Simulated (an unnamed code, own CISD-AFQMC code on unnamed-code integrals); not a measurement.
H5BSi2, SMILES `B1[SiH2][SiH2]1` (charge 0, multiplicity 1).

Z-matrix (Å, degrees):
```
B
H 1 1.1898
Si 1 1.8777 2 125.59
H 3 1.4832 1 123.74 2 -179.13
H 3 1.4880 4 109.82 1 178.31
Si 1 1.8781 2 125.42 3 118.66
H 6 1.4833 1 123.80 2 178.86
H 6 1.4880 7 109.80 4 -147.11
```
Charge 0, multiplicity 1.

Frozen-core correlation energies in cc-pVDZ at a geometry from PBE0-D3(BJ)/def2-TZVP, on an HF energy of -605.35985 Ha (<S^2> = 0.00). Wave-function levels are from the unnamed code, the walk from an own CISD-AFQMC code on the unnamed code integrals (time step 0.005/Ha, trial state from CCSD amplitudes, largest double 0.08).

```csv
level,correlation energy (mHa)
MP2,-291.4
CCSD,-340.7
CCSD(T),-354.5
```

What correlation energy does phaseless AFQMC give, and where does it lie among these levels?

-356.2 ± 0.3 mHa (one standard error). AFQMC minus each level: MP2 -64.8 mHa, CCSD -15.5 mHa, CCSD(T) -1.7 mHa.
